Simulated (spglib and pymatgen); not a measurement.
An unreduced description of a crystal follows.

```cif
data_Ca4Ir2Ni2O12
_chemical_formula_sum 'Ca4 Ir2 Ni2 O12'
_space_group_name_H-M_alt 'P 1'
_space_group_IT_number 1
_cell_length_a 5.42190
_cell_length_b 5.63177
_cell_length_c 10.98753
_cell_angle_alpha 120.834
_cell_angle_beta 60.591
_cell_angle_gamma 90.000
loop_
_space_group_symop_operation_xyz
  'x, y, z'
loop_
_atom_site_label
_atom_site_type_symbol
_atom_site_fract_x
_atom_site_fract_y
_atom_site_fract_z
_atom_site_occupancy
Ca1 Ca 0.59218 0.10760 0.66310 1
Ca2 Ca 0.12644 0.60390 0.65940 1
Ca3 Ca 0.59218 0.22860 0.16310 1
Ca4 Ca 0.12644 0.72490 0.15940 1
Ir1 Ir 0.85931 0.41625 0.41125 1
Ir2 Ir 0.85931 0.41625 0.91125 1
Ni1 Ni 0.35931 0.91625 0.41125 1
Ni2 Ni 0.35931 0.91625 0.91125 1
O1 O 0.20006 0.17536 0.36360 1
O2 O 0.00467 0.20386 0.66851 1
O3 O 0.00467 0.14316 0.16851 1
O4 O 0.61831 0.75686 0.96389 1
O5 O 0.61831 0.18092 0.46389 1
O6 O 0.51856 0.65714 0.45890 1
O7 O 0.71395 0.62864 0.15399 1
O8 O 0.71395 0.68934 0.65399 1
O9 O 0.10031 0.07564 0.85861 1
O10 O 0.10031 0.65158 0.35861 1
O11 O 0.20006 0.56184 0.86360 1
O12 O 0.51856 0.27066 0.95890 1
```

### Question
Determine the space group and list the independent atoms.

### Answer
Monoclinic, point group 2/m, Pearson symbol mP20; the primitive cell holds 20 atoms. Sites, in one of the equivalent choices of origin:

Space group P2₁/c (No. 14); a = 5.4219 Å, b = 5.6318 Å, c = 9.4345 Å, α = 90.00°, β = 124.88°, γ = 90.00°

```json
[
 {"atom": "Ca", "site": "4e", "symmetry": "1", "x": "0.2329", "y": "0.9395", "z": "0.2481"},
 {"atom": "Ni", "site": "2c", "symmetry": "-1", "x": "0.0000", "y": "0.0000", "z": "0.5000"},
 {"atom": "Ir", "site": "2b", "symmetry": "-1", "x": "0.5000", "y": "0.5000", "z": "0.5000"},
 {"atom": "O", "site": "4e", "symmetry": "1", "x": "0.6454", "y": "0.0304", "z": "0.2427"},
 {"atom": "O", "site": "4e", "symmetry": "1", "x": "0.8407", "y": "0.1932", "z": "0.0476"},
 {"atom": "O", "site": "4e", "symmetry": "1", "x": "0.2590", "y": "0.2120", "z": "0.4474"}
]
```

The structure is the DFT-relaxed one (GGA, GGA+U or r2SCAN) of Materials Project entry mp-1047142. By spglib and pymatgen, symprec 0.01 Å.
